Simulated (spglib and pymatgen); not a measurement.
Film: CsNbN2, Fd-3m, origin choice 1 (No. 227), a = b = c = 8.9623 Å, α = β = γ = 90.00°.

Substrate: MgO, Fm-3m (No. 225), a = b = c = 4.1940 Å, α = β = γ = 90.00°; face (111).

### Question
How well do low-index faces of CsNbN2 match MgO (111)? Give a small common cell within about 3 % in length and 1 % in angle.

### Answer
Several could match; the one computed here: lattice matching after Zur and McGill, cells up to 250 Å², about 3 % in length and 1 % in angle, strain as put on the film; geometry alone, chemistry at the interface ignored.

```
film face  film meshes  substrate meshes  area (Å²)  side 1 (Å)  side 2 (Å)  angle (°)  strain 1 (%)  strain 2 (%)
---------  -----------  ----------------  ---------  ----------  ----------  ---------  ------------  ------------
(001)                5                27      205.6        8.90       23.54       79.1          -0.7          +3.0
(110)                4                30      228.5       15.41       15.69       70.9          -0.7          +1.1
(111)                3                13       99.0       10.69       10.69       60.0          -2.6          -2.6
(211)             none                 –          –           –           –          –             –             –
```

MgO: Structure: Materials Project mp-1265, relaxed with DFT.

Coordinates from mp-8978 of the Materials Project (computed, not measured). By spglib and pymatgen, symprec 0.01 Å.
